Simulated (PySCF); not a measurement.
Gas-phase reaction: 2 S = S2

Method: PySCF energies (xtb for GFN2) plus ideal-gas RRHO corrections (1 bar). The comparison is the NASA 1993 polynomial table, which mixes measured and estimated data. † marks an energy on the PBE0/def2-TZVP geometry and frequencies; other levels use their own. CCSD(T) freezes the core. 6-31G* has spherical d functions here. Open shells (unrestricted): S (multiplicity 3, electronic degeneracy 9), S2 (multiplicity 3). GFN2 has no spin-polarisation term. Spin-orbit splitting is ignored; it lowers the true energy and changes the entropy of S. B3LYP is the form with VWN-RPA correlation. CCSD(T) isn't extrapolated to the basis-set limit; its ΔH°(298 K) is -345.0 kJ in def2-SVP and -396.3 kJ in def2-TZVPP. The harmonic model lacks anharmonicity and excited electronic states, which grow with temperature; levels with a mode under 35 cm⁻¹ are left out. The table's entry may be an old estimate for S2 (not checked at source).

ΔH° and ΔS° at 298 K: table -426 kJ, -107 J/K; B3LYP/6-31G* -401 kJ, -112 J/K; CCSD(T)/def2-SVP† -345 kJ, -113 J/K; CCSD(T)/def2-TZVPP† -396 kJ, -113 J/K; GFN2-xTB -481 kJ, -112 J/K; HF/6-31G* -167 kJ, -113 J/K.

Question: With the heat capacities included, give log10 K at 500, 800, 1200, 1600, 1800 K for each.

Answer: 
```tsv
T (K)	table	B3LYP/6-31G*	CCSD(T)/def2-SVP†	CCSD(T)/def2-TZVPP†	GFN2-xTB	HF/6-31G*
500	38.8	36.0	30.1	35.5	44.3	11.4
800	22.0	20.2	16.5	19.8	25.4	4.8
1200	12.6	11.4	8.9	11.1	14.8	1.1
1600	7.8	6.9	5.1	6.7	9.5	-0.8
1800	6.3	5.5	3.8	5.3	7.8	-1.4
```
Ten kJ in ΔG° is worth 1.04 decades in K at 500 K and 0.29 at 1800 K. Holding ΔH° and ΔS° at their 298 K values would give 6.7 (table), 5.8 (B3LYP/6-31G*), 4.1 (CCSD(T)/def2-SVP†) at 1800 K.
